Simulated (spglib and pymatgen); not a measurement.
Space group Fm-3m (No. 225); a = b = c = 17.0876 Å, α = β = γ = 90.00°

```csv
atom,site,symmetry,x,y,z
Rb,32f,.3m,0.3609,0.3609,0.3609
Zr,24e,4m.m,0.0000,0.0000,0.1364
B,4a,m-3m,0.0000,0.0000,0.0000
Br,48h,m.m2,0.0000,0.1591,0.1591
Br,24e,4m.m,0.0000,0.0000,0.3092
Br,8c,-43m,0.2500,0.2500,0.2500
```

Primitive lattice vectors (Å):
```
0.0000  8.5438  8.5438
8.5438  0.0000  8.5438
8.5438  8.5438  0.0000
```

### Question
Compute the reciprocal basis b1, b2, b3 (a_i·b_j = 2π δ_ij).

### Answer
rows in 1/Å:
```
-0.3677   0.3677   0.3677
 0.3677  -0.3677   0.3677
 0.3677   0.3677  -0.3677
```

Zone volume 0.1989 Å⁻³.

### Question
How many irreducible k-points remain of a Γ-centred 4×4×4 mesh, with time reversal?

### Answer
8 of 64.

Coordinates from mp-1209464 of the Materials Project (computed, not measured). Worked out with spglib and pymatgen to 0.01 Å.
